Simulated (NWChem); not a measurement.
C$_{2}$H$_{7}$InO; SMILES CC[O][InH2]

```xyz
11

In    -0.0513     0.8939     0.0000
H     -1.7715     0.8581    -0.0028
H      1.1003     2.1648     0.0020
O      0.9565    -0.8379     0.0006
C      0.5492    -2.1664    -0.0009
C     -0.9504    -2.3972     0.0006
H      0.9840    -2.6772    -0.8849
H      0.9861    -2.6795     0.8807
H     -1.4263    -1.9534    -0.8901
H     -1.1821    -3.4742     0.0004
H     -1.4243    -1.9540     0.8926
```
Atoms are numbered in this order, from 1.

Results from NWChem. Medium grid unless said otherwise, to which SCAN and Minnesota functionals are sensitive. Geometry: optimised at PBE0/def2-SVP. No frequency run checked for a minimum. def2 effective core potentials on In; no spin-orbit coupling. Hybrids' shares of exact exchange are those that their runs print; pure functionals count as 0. The functionals differ in more than this share.

```
row                    share of exact exchange  highest occupied level (eV)
---------------------  -----------------------  ---------------------------
PBE/def2-SVP                              0.00                        -5.69
r2SCAN/def2-SVP                           0.00                        -5.93
B3LYP/def2-SVP                            0.20                        -6.83
PBE0/def2-SVP                             0.25                        -7.05
PW6B95/def2-SVP                           0.28                        -7.18
Hartree-Fock/def2-SVP                     1.00                     withheld
```

Fit a straight line of the last column on the one before it, predict the withheld value, and compare with the run.


1. Means of the 5 shown rows: x = 0.146, y = -6.536. Slope Σ(x − x̄)(y − ȳ)/Σ(x − x̄)² = -0.3676/0.07432 = -4.946; intercept -5.814.
2. The shown rows scatter about the line by 0.077 (root mean square); the largest residual is +0.12, at PBE/def2-SVP.
3. At x = 1.00 (Hartree-Fock/def2-SVP; beyond the shown range) the line gives -10.76.
4. The run gives -10.74, +0.02 from the line, 0.3 times the scatter.
